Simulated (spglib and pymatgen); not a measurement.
Space group Pnma (No. 62); a = 10.463 Å, b = 3.481 Å, c = 12.174 Å, α = β = γ = 90.00°

```tsv
atom	site	symmetry	x	y	z
Ba	4c	.m.	0.2471	0.7500	0.3509
Tb	4c	.m.	0.0745	0.7500	0.1109
Tb	4c	.m.	0.4224	0.2500	0.1095
O	4c	.m.	0.4300	0.2500	0.4256
O	4c	.m.	0.0187	0.2500	0.7174
O	4c	.m.	0.1160	0.2500	0.4820
O	4c	.m.	0.2097	0.2500	0.1602
```

**Question.** Which reflections appear in the electron diffraction pattern down [111]?

**Answer.** one of each Friedel pair, out to 0.85 1/Å (kinematic intensities, thin crystal, no double diffraction; above 0.5 % of the strongest):

```
hkl      g (1/Å)  d (Å)  I (%)
-------  -------  -----  -----
2 0 -2     0.252  3.968     20
0 1 -1     0.299  3.347     34
1 1 -2     0.344  2.903    100
2 -1 -1    0.355  2.819     12
3 0 -3     0.378  2.645    3.6
2 1 -3     0.424  2.358     12
3 -1 -2    0.438  2.284    2.9
4 0 -4     0.504  1.984    2.7
4 -1 -3    0.538  1.859    2.4
2 -2 0     0.606  1.651    2.4
4 1 -5     0.630  1.586    6.7
4 -2 -2    0.709  1.410     10
5 1 -6     0.744  1.344     15
6 0 -6     0.756  1.323    1.3
6 -1 -5    0.762  1.313     17
4 2 -6     0.848  1.179    9.4
```

Structure: Materials Project mp-18258, relaxed with DFT. By spglib and pymatgen, symprec 0.01 Å.
